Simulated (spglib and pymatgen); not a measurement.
Dy$_{3}$Ni$_{7}$B$_{2}$: one structure

Space group P6₃/mmc (No. 194); a = 5.0396 Å, b = 5.0396 Å, c = 14.1526 Å, α = 90.00°, β = 90.00°, γ = 120.00°

```csv
atom,site,symmetry,x,y,z
Dy,4f,3m.,0.3333,0.6667,0.0318
Dy,2c,-6m2,0.3333,0.6667,0.2500
Ni,12k,.m.,0.3306,0.1653,0.1489
Ni,2a,-3m.,0.0000,0.0000,0.0000
B,2d,-6m2,0.6667,0.3333,0.2500
B,2b,-6m2,0.0000,0.0000,0.2500
```

Task: List the strongest reflections for Cu Kα radiation (λ = 1.54184 Å).

Result: Simulated powder pattern, Cu Kα, λ = 1.54184 Å (kinematic, ideal powder, no thermal factors, no anomalous dispersion; the 30 strongest lines at most, above 1 %, up to 2θ = 90°):

```json
[
 {"2θ (°)": "12.51", "d (Å)": "7.076", "I/Imax (%)": "3.7", "hkl": "(0002)"},
 {"2θ (°)": "20.35", "d (Å)": "4.364", "I/Imax (%)": "10.0", "hkl": "(1 0 -1 0)"},
 {"2θ (°)": "21.30", "d (Å)": "4.171", "I/Imax (%)": "17", "hkl": "(1 0 -1 1)"},
 {"2θ (°)": "25.17", "d (Å)": "3.538", "I/Imax (%)": "4.2", "hkl": "(0004)"},
 {"2θ (°)": "32.58", "d (Å)": "2.748", "I/Imax (%)": "21", "hkl": "(1 0 -1 4)"},
 {"2θ (°)": "35.63", "d (Å)": "2.520", "I/Imax (%)": "49", "hkl": "(1 1 -2 0)"},
 {"2θ (°)": "37.89", "d (Å)": "2.375", "I/Imax (%)": "100", "hkl": "(1 0 -1 5)"},
 {"2θ (°)": "37.90", "d (Å)": "2.374", "I/Imax (%)": "22", "hkl": "(1 1 -2 2)"},
 {"2θ (°)": "38.15", "d (Å)": "2.359", "I/Imax (%)": "6.8", "hkl": "(0006)"},
 {"2θ (°)": "41.38", "d (Å)": "2.182", "I/Imax (%)": "23", "hkl": "(2 0 -2 0)"},
 {"2θ (°)": "41.89", "d (Å)": "2.157", "I/Imax (%)": "69", "hkl": "(2 0 -2 1)"},
 {"2θ (°)": "43.62", "d (Å)": "2.075", "I/Imax (%)": "5.4", "hkl": "(1 0 -1 6)"},
 {"2θ (°)": "44.12", "d (Å)": "2.052", "I/Imax (%)": "93", "hkl": "(1 1 -2 4)"},
 {"2θ (°)": "45.81", "d (Å)": "1.981", "I/Imax (%)": "4.5", "hkl": "(2 0 -2 3)"},
 {"2θ (°)": "51.67", "d (Å)": "1.769", "I/Imax (%)": "4.0", "hkl": "(0008)"},
 {"2θ (°)": "62.08", "d (Å)": "1.495", "I/Imax (%)": "6.2", "hkl": "(2 1 -3 4)"},
 {"2θ (°)": "62.64", "d (Å)": "1.483", "I/Imax (%)": "5.1", "hkl": "(2 0 -2 7)"},
 {"2θ (°)": "62.81", "d (Å)": "1.479", "I/Imax (%)": "10", "hkl": "(1 0 -1 9)"},
 {"2θ (°)": "64.00", "d (Å)": "1.455", "I/Imax (%)": "8.9", "hkl": "(3 0 -3 0)"},
 {"2θ (°)": "64.34", "d (Å)": "1.448", "I/Imax (%)": "3.1", "hkl": "(1 1 -2 8)"},
 {"2θ (°)": "65.49", "d (Å)": "1.425", "I/Imax (%)": "40", "hkl": "(2 1 -3 5)"},
 {"2θ (°)": "65.50", "d (Å)": "1.425", "I/Imax (%)": "4.3", "hkl": "(3 0 -3 2)"},
 {"2θ (°)": "66.01", "d (Å)": "1.415", "I/Imax (%)": "5.4", "hkl": "(0 0 0 10)"},
 {"2θ (°)": "69.91", "d (Å)": "1.346", "I/Imax (%)": "23", "hkl": "(3 0 -3 4)"},
 {"2θ (°)": "74.35", "d (Å)": "1.276", "I/Imax (%)": "27", "hkl": "(2 0 -2 9)"},
 {"2θ (°)": "75.45", "d (Å)": "1.260", "I/Imax (%)": "25", "hkl": "(2 2 -4 0)"},
 {"2θ (°)": "80.97", "d (Å)": "1.187", "I/Imax (%)": "7.0", "hkl": "(2 0 -2 10)"},
 {"2θ (°)": "85.27", "d (Å)": "1.138", "I/Imax (%)": "8.8", "hkl": "(2 1 -3 9)"},
 {"2θ (°)": "87.68", "d (Å)": "1.113", "I/Imax (%)": "18", "hkl": "(3 1 -4 5)"},
 {"2θ (°)": "87.85", "d (Å)": "1.111", "I/Imax (%)": "3.1", "hkl": "(2 2 -4 6)"}
]
```

Coordinates from mp-18399 of the Materials Project (computed, not measured). By spglib and pymatgen, symprec 0.01 Å.
